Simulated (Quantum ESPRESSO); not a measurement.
Field gradients of KRb₂BiF₆ from the PAW reconstruction of the field gradient on a scalar-relativistic PBE ground state (a modified build of Quantum ESPRESSO, JTH datasets). The input of pw.x:

```
&CONTROL
  calculation = 'scf'
  prefix = 'x'
  pseudo_dir = './pseudo'
  outdir = './out'
  tprnfor = .true.
/
&SYSTEM
  ibrav = 0
  nat = 10
  ntyp = 4
  ecutwfc = 45
  ecutrho = 180
  occupations = 'fixed'
  nbnd = 46
/
&ELECTRONS
  conv_thr = 1e-11
/
ATOMIC_SPECIES
K 39.098 K.GGA_PBE-JTH.UPF
Rb 85.468 Rb.GGA_PBE-JTH.UPF
Bi 208.980 Bi.GGA_PBE-JTH.UPF
F 18.998 F.GGA_PBE-JTH.UPF
CELL_PARAMETERS angstrom
    0.000000000000     4.814685000000     4.814685000000
    4.814685000000     0.000000000000     4.814685000000
    4.814685000000     4.814685000000     0.000000000000
ATOMIC_POSITIONS crystal
K      0.500000000000     0.500000000000     0.500000000000
Rb     0.750000000000     0.750000000000     0.750000000000
Rb     0.250000000000     0.250000000000     0.250000000000
Bi     0.000000000000     0.000000000000     0.000000000000
F      0.235680000000     0.764320000000     0.764320000000
F      0.764320000000     0.235680000000     0.235680000000
F      0.764320000000     0.235680000000     0.764320000000
F      0.235680000000     0.764320000000     0.235680000000
F      0.764320000000     0.764320000000     0.235680000000
F      0.235680000000     0.235680000000     0.764320000000
K_POINTS automatic
4 4 4 0 0 0
```
The cell comes from the Materials Project (a computed structure). It is KRb2BiF6 in Fm-3m; whether this form has been observed was not checked. Stability against distortions was not tested.

Vzz is the sum of three terms, each taken along its main axis: the smooth valence density, the ions (nucleus and frozen core) with the augmentation charges of all other spheres, and the all-electron minus smooth density in the atom's own sphere. The split hangs on the datasets.  Cores are frozen. Against all-electron runs on small test molecules, this scheme's |Vzz| missed by −6 to +4 % (−29 % in KF) on F.

```
site                         smooth valence density  ions and other spheres  own sphere  Vzz (a.u.)
---------------------------  ----------------------  ----------------------  ----------  ----------
F (atoms 5, 6, 7, 8, 9, 10)                  -0.176                   0.255         ___         ___
```

Problem. Some entries are withheld; supply them.

Solution. 
- F (atoms 5, 6, 7, 8, 9, 10), own sphere: 0.303
- F (atoms 5, 6, 7, 8, 9, 10), Vzz (a.u.): 0.381
